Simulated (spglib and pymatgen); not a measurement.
Space group Pmma (No. 51); a = 16.294 Å, b = 7.001 Å, c = 6.922 Å, α = β = γ = 90.00°

```json
[
 {"atom": "Cs", "site": "2f", "symmetry": "mm2", "x": "0.2500", "y": "0.5000", "z": "0.5210"},
 {"atom": "Nb", "site": "4i", "symmetry": ".m.", "x": "0.1405", "y": "0.0000", "z": "0.1198"},
 {"atom": "Nb", "site": "4g", "symmetry": ".2.", "x": "0.0000", "y": "0.2128", "z": "0.0000"},
 {"atom": "Cl", "site": "4j", "symmetry": ".m.", "x": "0.5829", "y": "0.5000", "z": "0.1348"},
 {"atom": "Cl", "site": "8l", "symmetry": "1", "x": "0.0777", "y": "0.2508", "z": "0.3117"},
 {"atom": "Cl", "site": "4k", "symmetry": "m..", "x": "0.7500", "y": "0.2327", "z": "0.0134"},
 {"atom": "Cl", "site": "4i", "symmetry": ".m.", "x": "0.5864", "y": "0.0000", "z": "0.2111"},
 {"atom": "Cl", "site": "2e", "symmetry": "mm2", "x": "0.2500", "y": "0.0000", "z": "0.4005"}
]
```

Primitive lattice vectors (Å):
```
16.2941   0.0000   0.0000
 0.0000   7.0006   0.0000
 0.0000   0.0000   6.9216
```

### Question
Give the reciprocal lattice vectors (with 2π) and the volume of the Brillouin zone.

### Answer
rows in 1/Å:
```
0.3856  0.0000  0.0000
0.0000  0.8975  0.0000
0.0000  0.0000  0.9078
```

Zone volume 0.3142 Å⁻³.

### Question
Reduce the Γ-centred 3×6×7 Monkhorst–Pack mesh by symmetry and time reversal: how many points are left?

### Answer
32 of 126.

Coordinates from mp-582146 of the Materials Project (computed, not measured). By spglib and pymatgen, symprec 0.01 Å.
